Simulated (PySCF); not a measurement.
Gas-phase reaction: 3 SiO2 + 3 H2O2 ⇌ 3 SiO(OH)2 + O3

Computed with PySCF and rigid-rotor harmonic-oscillator thermochemistry at 1 bar. † marks an energy on the PBE0/def2-TZVP geometry and frequencies; other levels use their own. 6-31G* has spherical d functions here. All species are closed-shell singlets. SiO(OH)2: computed as isolated molecules; such fragments, hydroxides, amides, oligomers or adducts are transient or little studied in the gas. Strong static correlation: O3.

PBE0/def2-QZVP† gives ΔH°(298 K) = -1034 kJ.

### Question
What do PBE0/def2-SVP†, HF/6-31G*, LDA/def2-TZVP† give?

### Answer
PBE0/def2-SVP†: -1003 kJ; HF/6-31G*: -1002 kJ; LDA/def2-TZVP†: -1100 kJ. For scale, ΔH°(298 K) is -1034 kJ at this level, -1022 kJ at ωB97M-V/def2-TZVP†, and runs from -1100 to -351 kJ over the 20 levels computed.
